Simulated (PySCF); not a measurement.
Gas-phase reaction: H3SiNH2 ⇌ N + SiH3 + H2

Computed with PySCF (xtb for GFN2) and rigid-rotor harmonic-oscillator thermochemistry at 1 bar. † marks an energy on the PBE0/def2-TZVP geometry and frequencies; other levels use their own. CCSD(T) freezes the core. 6-31G* has spherical d functions here. Open shells (unrestricted): N (multiplicity 4), SiH3 (multiplicity 2); the rest are closed-shell singlets. GFN2 has no spin-polarisation term. B3LYP is the form with VWN-RPA correlation. H3SiNH2: computed as isolated molecules; such fragments, hydroxides, amides, oligomers or adducts are transient or little studied in the gas. CCSD(T) isn't extrapolated to the basis-set limit; its ΔH°(298 K) is 629.9 kJ in def2-SVP and 680.1 kJ in def2-TZVPP. The harmonic model lacks anharmonicity and excited electronic states, which grow with temperature; levels with a mode under 35 cm⁻¹ are left out. Internal rotation in H3SiNH2 is treated as a harmonic vibration of one conformer, which makes the entropy rough.

ΔH° and ΔS° at 298 K: B3LYP/6-31G* 670 kJ, 238 J/K; B3LYP/def2-TZVP† 703 kJ, 236 J/K; BLYP/def2-TZVP† 703 kJ, 236 J/K; CCSD(T)/def2-SVP† 630 kJ, 236 J/K; GFN2-xTB 1099 kJ, 240 J/K.

With the heat capacities included, give log10 K (1 bar) at 500, 1400, 1600, 1800, 2500 K from B3LYP/6-31G*, B3LYP/def2-TZVP†, BLYP/def2-TZVP†, CCSD(T)/def2-SVP†, GFN2-xTB.


```
T (K)  B3LYP/6-31G*  B3LYP/def2-TZVP†  BLYP/def2-TZVP†  CCSD(T)/def2-SVP†  GFN2-xTB
-----  ------------  ----------------  ---------------  -----------------  --------
500           -57.5             -61.0            -61.0              -53.3    -102.1
1400          -12.1             -13.4            -13.5              -10.7     -28.0
1600           -9.0             -10.2            -10.2               -7.8     -22.9
1800           -6.6              -7.6             -7.6               -5.5     -18.9
2500           -1.2              -1.9             -1.9               -0.4     -10.0
```
